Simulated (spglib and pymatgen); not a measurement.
CeFeSi$_{2}$ in Cmcm

```cif
data_Ce4Fe4Si8
_chemical_formula_sum 'Ce4 Fe4 Si8'
_space_group_name_H-M_alt 'Cmcm'
_space_group_IT_number 63
_space_group_name_Hall '-C 2c 2'
_cell_length_a 4.07340
_cell_length_b 16.49610
_cell_length_c 4.01279
_cell_angle_alpha 90.000
_cell_angle_beta 90.000
_cell_angle_gamma 90.000
loop_
_atom_site_label
_atom_site_type_symbol
_atom_site_symmetry_multiplicity
_atom_site_Wyckoff_symbol
_atom_site_fract_x
_atom_site_fract_y
_atom_site_fract_z
_atom_site_occupancy
Ce1 Ce 4 c 0.00000 0.38921 0.25000 1
Fe1 Fe 4 c 0.00000 0.24963 0.75000 1
Si1 Si 4 c 0.00000 0.03655 0.25000 1
Si2 Si 4 c 0.00000 0.18701 0.25000 1
```

Problem. Do the factor-group analysis of the Γ-point phonons.

Solution. Point group mmm, 8 atoms in the primitive cell, 24 modes. Γ = 4Ag + 4B1g + 4B3g + 4B1u + 4B2u + 4B3u. Acoustic: B1u + B2u + B3u. IR active: 3B1u + 3B2u + 3B3u. Raman active: 4Ag + 4B1g + 4B3g. Silent: none. (Labels as in phonopy's character tables, standard setting.)

Structure: Materials Project mp-1025450, relaxed with DFT. Analysis: spglib and pymatgen, 0.01 Å.
